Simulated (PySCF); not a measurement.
Gas-phase reaction: (CH₃)₂SiCl₂ + Cl₂ ⇌ SiH₄ + 2 CHCl₂

Method: PySCF energies plus ideal-gas RRHO corrections (1 bar). † marks an energy on the PBE0/def2-TZVP geometry and frequencies; other levels use their own. CCSD(T) freezes the core. 6-31G* has spherical d functions here. Open shells (unrestricted): CHCl₂ (multiplicity 2); the rest are closed-shell singlets. B3LYP is the form with VWN-RPA correlation. CHCl₂: computed as isolated molecules; such fragments, hydroxides, amides, oligomers or adducts are transient or little studied in the gas. CCSD(T) isn't extrapolated to the basis-set limit. The harmonic model lacks anharmonicity and excited electronic states, which grow with temperature; levels with a mode under 35 cm⁻¹ are left out. Internal rotation in (CH₃)₂SiCl₂ is treated as a harmonic vibration of one conformer, which makes the entropy rough.

ΔH° and ΔS° at 298 K: B3LYP/6-31G* 601 kJ, 184 J/K; B3LYP/def2-TZVP† 617 kJ, 186 J/K; CCSD(T)/def2-SVP† 621 kJ, 186 J/K.

**Question.** With the heat capacities included, give log10 K (1 bar) at 1000, 1400, 1600, 1800, 2000 K from B3LYP/6-31G*, B3LYP/def2-TZVP†, CCSD(T)/def2-SVP†.

**Answer.** 
| T (K) | B3LYP/6-31G* | B3LYP/def2-TZVP† | CCSD(T)/def2-SVP† |
|---|---|---|---|
| 1000 | -22.0 | -22.7 | -22.9 |
| 1400 | -13.1 | -13.6 | -13.7 |
| 1600 | -10.3 | -10.7 | -10.9 |
| 1800 | -8.2 | -8.5 | -8.6 |
| 2000 | -6.5 | -6.8 | -6.9 |
